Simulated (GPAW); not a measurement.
**1 ML Cr on Nb(110), 3 substrate layers: exchange couplings by hand from total energies**

Can a spin model with one coupling foretell the energy of a further order of 1 ML Cr on Nb(110), 3 substrate layers?

Program: GPAW 26.7.0. Level of theory: PBE; plane waves with GPAW's PAW setups, scalar-relativistic. Results are calculated unless marked as measured.

## Step 1: Starting point

The cell holds 4 atoms: 3 Nb and 1 Cr. Cell: a = 2.882 Å, b = 2.882 Å, c = 20.859 Å, α = 90.0°, β = 90.0°, γ = 109.5°. pseudomorphic film on the substrate's lattice, hard-sphere layer spacings, unrelaxed, 14 A of vacuum. Vacuum lies along c.

## Step 2: The parallel order

All energies count from this run.

order1.py reads:

```python
import json
import numpy as np
from ase import Atoms
from ase.parallel import paropen, parprint
from gpaw import GPAW

atoms = Atoms(['Nb', 'Nb', 'Nb', 'Cr'],
    cell=[[1.66395, -2.353181, 0.0],
         [1.66395, 2.353181, 0.0],
         [0.0, 0.0, 20.859321]],
    scaled_positions=[[0.0, 0.0, 0.335581],
         [0.5, 0.5, 0.448393],
         [0.0, 0.0, 0.561205],
         [0.5, 0.5, 0.664419]],
    pbc=True,
    magmoms=[0.0, 0.0, 0.0, 2.5])
atoms.calc = GPAW(mode={'name': 'pw', 'ecut': 500},
    xc='PBE',
    kpts={'size': (12, 12, 1), 'gamma': True},
    occupations={'name': 'fermi-dirac', 'width': 0.05},
    convergence={'density': 1e-05, 'energy': 1e-05},
    maxiter=250,
    symmetry={'tolerance': 1e-4},
    txt='order1.txt')
e = atoms.get_potential_energy(force_consistent=True)
res = {'free_energy': e, 'energy_sigma0': atoms.get_potential_energy(), 'fermi_energy': atoms.calc.get_fermi_level()}
res['moments'] = atoms.get_magnetic_moments().tolist()
res['total'] = atoms.get_magnetic_moment()
parprint('site moments (muB):', np.round(res['moments'], 3))
parprint(f"total moment: {res['total']:.3f} muB")
parprint(f'free energy: {e:.6f} eV')
atoms.calc.write('order1.gpw')
with paropen('results.json', 'w') as f:
    json.dump(res, f)
```

Launch:

```console
$ OMP_NUM_THREADS=1 mpirun -n 4 gpaw python order1.py > order1.log
```

Numbers of over 12 decimals in the logs are rounded to 6 here.

What it wrote:

```text
site moments (muB): [-0.029 -0.004 -0.313  2.989]
total moment: 3.091 muB
free energy: -37.687857 eV

--- order1.txt ---
Input parameters:
  mode=PW(ecut=500),
  convergence={'density': 1e-05, 'energy': 1e-05},
  kpts=MonkhorstPack(size=(12, 12, 1), gamma=True),
  maxiter=250,
  occupations=Occupations(name='fermi-dirac', width=0.05),
  symmetry=Symmetry(tolerance=0.0001),
  xc=XC(name='PBE')

[...]
|         17 |         0.951 |     1.000 |         1.321 |     1.000 |
[...]
|         27 |         3.413 |     0.000 |         4.713 |     0.000 |
|         28 |         3.682 |     0.000 |         4.973 |     0.000 |
|         29 |         4.956 |     0.000 |         5.228 |     0.000 |
|        ... |               |           |               |           |
|         32 |         5.997 |     0.000 |         6.260 |     0.000 |

No gap
No difference between direct/indirect transitions

[key lines of the parts left out:]
Free energy:     -37.687857
Converged in 34 steps
dipole moment: (-24.356045, -0.000000, 0.088120)  # |e|*Ang
Fermi level: 2.385
```

It took 97 s on 4 MPI ranks of Intel Xeon Platinum 8488C (Sapphire Rapids), shared host; peak memory 1.1 GiB.

Spin moment in the augmentation sphere by atom:

| atom | spin moment in the augmentation sphere (μB) |
| --- | --- |
| Nb1 | -0.03 |
| Nb2 | 0.00 |
| Nb3 | -0.31 |
| Cr4 | 2.99 |

Numbers from this step:

* magnetization: 3.091 μB
* final state: ferromagnetic

After 34 cycles the largest moment stands at 2.99 μB.

## Step 3: The orders used for the fit

The other orders were run with the same settings, on meshes that hold the same points. Free energies (smearing 0.05 eV, its entropy term included) are divided by the number of Cr atoms; q is in fractions of the reciprocal vectors of the first run's cell.

| order | atoms | mesh | free energy (eV) | eV per Cr | largest moment (μB) |
| --- | --- | --- | --- | --- | --- |
| F + | 4 | 12×12×1 | -37.6879 | -37.6879 | 2.99 |
| AF q=(1/2,1/2,0) +- | 8 | 6×12×1 | -75.8972 | -37.9486 | 2.99 |

## Step 4: Counting neighbours

With E = −Σ J e_i·e_j over ordered pairs of unit vectors, turning a neighbour from parallel to opposed costs 2J a Cr atom. So an order lies 2 Σ n J over the parallel one, n being the opposed neighbours in each shell.

| shell | distance (Å) | neighbours | opposed in AF q=(1/2,1/2,0) +- | opposed in AF q=(0,1/2,0) +- |
| --- | --- | --- | --- | --- |
| J1 | 2.88 | 4 | 4 | 2 |
| J2 | 3.33 | 2 | 0 | 2 |

Only J1 is kept.

## Step 5: Solving

```
2 × 4 × J1 = -260.74 meV    (AF q=(1/2,1/2,0) +-)
J1 = -32.59 meV
```

## Step 6: The test

The couplings now give the orders that were left out:

```
2 × 2 × (-32.59) = -130.36 meV    (AF q=(0,1/2,0) +-)
```

The runs themselves:

| order | atoms | mesh | free energy (eV) | eV per Cr | largest moment (μB) | over the parallel order (meV) | foretold (meV) |
| --- | --- | --- | --- | --- | --- | --- | --- |
| AF q=(0,1/2,0) +- | 8 | 12×6×1 | -75.7144 | -37.8572 | 3.07 | -169.34 | -130.36 |

## Step 7: One more shell

The miss asks for the next shell, which takes one more order into the fit and leaves none for a test.

```
2 × 4 × J1 = -260.74 meV    (AF q=(1/2,1/2,0) +-)
2 × 2 × J1 + 2 × 2 × J2 = -169.34 meV    (AF q=(0,1/2,0) +-)
J1 = -32.59 meV
J2 = -9.74 meV
```

## Step 8: Outcome

| Quantity | Value |
| --- | --- |
| J1 (Cr–Cr at 2.88 Å) | -32.6 meV |
| largest miss on the orders left out | 39 meV |
| J1 with 2 shells | -32.6 meV |
| J2 with 2 shells | -9.74 meV |

What this shows: The model misses the order left out by 39 meV, 15 % of the span of the orders, so it holds only roughly. With the next shell added the couplings are J1 = -32.59 and J2 = -9.74 meV, untested. The first dropped shell that the test feels is J2 at 3.33 Å. The site moments spread by 2.7 % over the orders. In a metal couplings reach far, and the mesh was not tested. The couplings are effective ones: further shells with opposed neighbours are folded into them or show in the miss. No mean-field temperature is given: it needs a model that holds, an unfrustrated order and couplings in all three dimensions.

[Logs and program files are shortened in this print: banners, set-up blocks, solver, clock and traceback lines can be left out without a mark of their own.]

[Logs are printed without paths, hosts, clocks, repeated set-up lines and the standing remarks that a program may print on its own settings, such as how far it seeks lower states.]

[Hosts, paths, dates, database ids (printed as entryN), source tags and the programs' standing remarks are cut or masked in the printed files.]

[Where a cell is said to come from a database of computed structures, the database is the Materials Project.]
